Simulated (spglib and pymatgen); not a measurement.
Space group Pm-3m (No. 221); a = 5.205 Å, b = 5.205 Å, c = 5.205 Å, α = 90.00°, β = 90.00°, γ = 90.00°

| atom | site | symmetry | x | y | z |
|---|---|---|---|---|---|
| La | 3c | 4/mm.m | 0.0000 | 0.5000 | 0.5000 |
| Al | 1a | m-3m | 0.0000 | 0.0000 | 0.0000 |
| C | 1b | m-3m | 0.5000 | 0.5000 | 0.5000 |

**Question.** List all atoms of the conventional cell.

**Answer.** 5 atoms, in fractional coordinates:

| atom | x | y | z |
|---|---|---|---|
| La | 0.0000 | 0.5000 | 0.5000 |
| La | 0.5000 | 0.0000 | 0.5000 |
| La | 0.5000 | 0.5000 | 0.0000 |
| Al | 0.0000 | 0.0000 | 0.0000 |
| C | 0.5000 | 0.5000 | 0.5000 |

The structure is the DFT-relaxed one (GGA, GGA+U or r2SCAN) of Materials Project entry mp-10600. Worked out with spglib and pymatgen to 0.01 Å.
